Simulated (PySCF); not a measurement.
Gas-phase reaction: 5 C₂H₄ ⇌ 4 CH₃ + 2 C₃H₄ (allene)

Energies from PySCF, thermal terms from the rigid-rotor harmonic-oscillator model, ideal gas at 1 bar. 'Table' is the NASA 1993 thermochemical table (part measured, part estimated). † marks an energy on the PBE0/def2-TZVP geometry and frequencies; other levels use their own. CCSD(T) freezes the core. Open shells (unrestricted): CH₃ (multiplicity 2); the rest are closed-shell singlets. For this reaction the table lies outside the span of B3LYP, CCSD(T), M06-2X, MP2, PBE0, r2SCAN, ωB97M-V, ωB97X-V in their largest bases here; which side is off was not settled. CCSD(T) isn't extrapolated to the basis-set limit.

| level | ΔH°(298 K), kJ |
|---|---|
| table | 706.9 |
| CCSD(T)/def2-TZVPP† | ___ |
| PBE/def2-TZVP† | 657.0 |
| PBE0/def2-QZVP† | ___ |
| PBE0/def2-TZVP | 643.5 |
| LDA/def2-TZVP† | 763.1 |
| ωB97M-V/def2-TZVP† | ___ |

Task: Complete the blanks.

Result: 
- CCSD(T)/def2-TZVPP†, ΔH°(298 K), kJ: 686.9
- PBE0/def2-QZVP†, ΔH°(298 K), kJ: 643.8
- ωB97M-V/def2-TZVP†, ΔH°(298 K), kJ: 690.8
